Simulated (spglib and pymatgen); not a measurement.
BaCeO3: one structure

```
CELL_PARAMETERS angstrom
      4.47419     0.00000     0.00000
      0.00000     4.47419     0.00000
      0.00000     0.00000     4.47419
ATOMIC_POSITIONS crystal
  Ba 0.50000 0.50000 0.50000
  Ce 0.00000 0.00000 0.00000
  O  0.00000 0.50000 0.00000
  O  0.50000 0.00000 0.00000
  O  0.00000 0.00000 0.50000
```

Problem. Give the reciprocal lattice vectors (with 2π) and the volume of the Brillouin zone.

Solution. rows in 1/Å:
```
1.4043  0.0000  0.0000
0.0000  1.4043  0.0000
0.0000  0.0000  1.4043
```

Zone volume 2.769 Å⁻³.

Problem. Reduce the Γ-centred 5×5×5 Monkhorst–Pack mesh by symmetry and time reversal: how many points are left?

Solution. 10 of 125.

Problem. Which high-symmetry points and path would a band plot use?

Solution. One answer among several that fit: the path of Hinuma et al. (seekpath, lattice type cP2): Γ–X, X–M, M–Γ, Γ–R, R–X, R–M.

```csv
point,k1,k2,k3
Γ,0.0000,0.0000,0.0000
X,0.0000,0.5000,0.0000
M,0.5000,0.5000,0.0000
R,0.5000,0.5000,0.5000
```

Coordinates from mp-5663 of the Materials Project (computed, not measured). Analysis: spglib and pymatgen, 0.01 Å.
